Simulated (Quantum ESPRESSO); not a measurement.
The steps of a band-structure calculation for a sheet of TiTe2 (3 atoms in the cell) with Quantum ESPRESSO.

Method: PBE, SSSP 1.1.2 efficiency (PBE) pseudopotentials (plane waves; Quantum ESPRESSO 7.5).

Step 1 (scf):

```fortran
&control
   calculation = 'scf'
   prefix = 'TiTe2'
   outdir = './work'
   pseudo_dir = './'
   tprnfor = .true.
   tstress = .true.
/
&system
   ibrav = 0
   nat = 3
   ntyp = 2
   ecutwfc = 50
   ecutrho = 400
   occupations = 'smearing'
   smearing = 'fd'
   degauss = 0.0073499
/
&electrons
   conv_thr = 1.0d-9
   mixing_beta = 0.3
/
ATOMIC_SPECIES
Ti    47.8670  ti_pbe_v1.4.uspp.F.UPF
Te   127.6000  Te_pbe_v1.uspp.F.UPF
ATOMIC_POSITIONS angstrom
Ti    0.041714393    0.017324949    8.620394597
Te   -0.055868457    2.271294032   10.206428520
Te    1.963974964    1.088564019    6.929121883
K_POINTS automatic
6 6 1  0 0 0
CELL_PARAMETERS angstrom
   3.899635000     0.000000000     0.000000000
  -1.949818000     3.377183000     0.000000000
   0.000000000     0.000000000    17.170630000
```

Step 2 (bands):

```fortran
&control
   calculation = 'bands'
   prefix = 'TiTe2'
   outdir = './work'
   pseudo_dir = './'
   verbosity = 'high'
/
&system
   ibrav = 0
   nat = 3
   ntyp = 2
   ecutwfc = 50
   ecutrho = 400
   occupations = 'smearing'
   smearing = 'fd'
   degauss = 0.0073499
   nbnd = 19
/
&electrons
   conv_thr = 1.0d-9
   startingwfc = 'random'
   diago_thr_init = 1.0d-6
   diagonalization = 'cg'
/
ATOMIC_SPECIES
Ti    47.8670  ti_pbe_v1.4.uspp.F.UPF
Te   127.6000  Te_pbe_v1.uspp.F.UPF
ATOMIC_POSITIONS angstrom
Ti    0.041714393    0.017324949    8.620394597
Te   -0.055868457    2.271294032   10.206428520
Te    1.963974964    1.088564019    6.929121883
K_POINTS crystal_b
4
  0.00000000   0.00000000   0.00000000   9  ! G
  0.50000000   0.00000000   0.00000000   5  ! M
  0.33333333   0.33333333   0.00000000  11  ! K
  0.00000000   0.00000000   0.00000000   1  ! G
CELL_PARAMETERS angstrom
   3.899635000     0.000000000     0.000000000
  -1.949818000     3.377183000     0.000000000
   0.000000000     0.000000000    17.170630000
```

Step 3 (bands.x):

```fortran
&bands
   prefix = 'TiTe2'
   outdir = './work'
   filband = 'bands.dat'
   lsym = .false.
/
```

Output of bands (abridged):

```
     Atomic positions and unit cell read from directory:
     ./work/TiTe2.save/
     G-vector sticks info
     --------------------
     sticks:   dense  smooth     PW     G-vecs:    dense   smooth      PW
     Sum        1507     745    211               206397    73011   11461

     bravais-lattice index     =            0
     lattice parameter (alat)  =       7.3692  a.u.
     unit-cell volume          =    1526.0241 (a.u.)^3
   [... lines left out ...]
     number of k points=    26  Fermi-Dirac smearing, width (Ry)=  0.0073
   [... lines left out ...]
                       cart. coord. in units 2pi/alat
        k(    1) = (   0.0000000   0.0000000   0.0000000), wk =   0.0769231
        k(    2) = (   0.0555556   0.0320750   0.0000000), wk =   0.0769231
        k(    3) = (   0.1111111   0.0641500   0.0000000), wk =   0.0769231
   [... 23 lines left out ...]

     Dense  grid:   206397 G-vectors     FFT dimensions: (  48,  48, 216)

     Smooth grid:    73011 G-vectors     FFT dimensions: (  36,  36, 150)

     The potential is recalculated from file :
     ./work/TiTe2.save/charge-density

     negative rho (up, down):  1.022E-03 0.000E+00

     Band Structure Calculation
     CG style diagonalization

     ethr =  1.00E-06,  avg # of iterations = 26.2

     End of band structure calculation

          k = 0.0000 0.0000 0.0000 (  9163 PWs)   bands (ev):

   -58.0745 -34.3147 -34.3089 -34.2923 -12.2306 -11.2326  -4.3419  -2.3044
    -2.2489  -1.3627  -0.1865  -0.1799   0.2177   0.3641   0.4539   2.7335
     2.8530   3.7375   4.3011

          k = 0.0556 0.0321 0.0000 (  9135 PWs)   bands (ev):

   -58.0745 -34.3153 -34.3095 -34.2921 -12.2009 -11.2164  -4.3084  -2.3970
    -2.2797  -1.2686  -0.4033  -0.3111   0.1071   0.4695   0.5813   2.5405
     2.7921   3.8005   4.3488

   [... 24 blocks of this kind left out ...]
```

Output of bands.x (abridged):

```
     Reading xml data from directory:

     ./work/TiTe2.save/

     G-vector sticks info
     --------------------
     sticks:   dense  smooth     PW     G-vecs:    dense   smooth      PW
     Sum        1507     745    211               206397    73011   11461

     negative rho (up, down):  1.022E-03 0.000E+00
     Reading collected, re-writing distributed wavefunctions
     high-symmetry point:  0.0000 0.0000 0.0000   x coordinate   0.0000
     high-symmetry point:  0.5000 0.2887 0.0000   x coordinate   0.5774
     high-symmetry point:  0.3333 0.5774 0.0000   x coordinate   0.9107
     high-symmetry point:  0.0000 0.0000 0.0000   x coordinate   1.5774

     Plottable bands (eV) written to file bands.dat.gnu
     Bands written to file bands.dat

   JOB DONE.
```

The starting cell was generated: these elements placed on a structure prototype, without a prior relaxation; it need not be a known phase or ordering of this composition. Its atoms were displaced at random. Spin-orbit coupling is off. Spin polarisation is off, so a magnetic state, if there is one, cannot be reached.
